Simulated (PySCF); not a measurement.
Gas-phase reaction: InF + 2 ClF = InF3 + 2 Cl

Energies from PySCF, thermal terms from the rigid-rotor harmonic-oscillator model, ideal gas at 1 bar. † marks an energy on the PBE0/def2-TZVP geometry and frequencies; other levels use their own. Open shells (unrestricted): Cl (multiplicity 2); the rest are closed-shell singlets. Spin-orbit splitting is ignored; it lowers the true energy and changes the entropy of Cl. In: scalar-relativistic def2 core potential, no spin-orbit coupling.

LDA/def2-TZVP† gives ΔH°(298 K) = -41 kJ.

What do PBE0/def2-SVP†, M06-2X/def2-TZVP†, PBE0/def2-TZVP give?

PBE0/def2-SVP†: -170 kJ; M06-2X/def2-TZVP†: -168 kJ; PBE0/def2-TZVP: -147 kJ. For scale, ΔH°(298 K) is -41 kJ at this level, -149 kJ at ωB97M-V/def2-TZVP†, and runs from -352 to 100 kJ over the 18 levels computed.
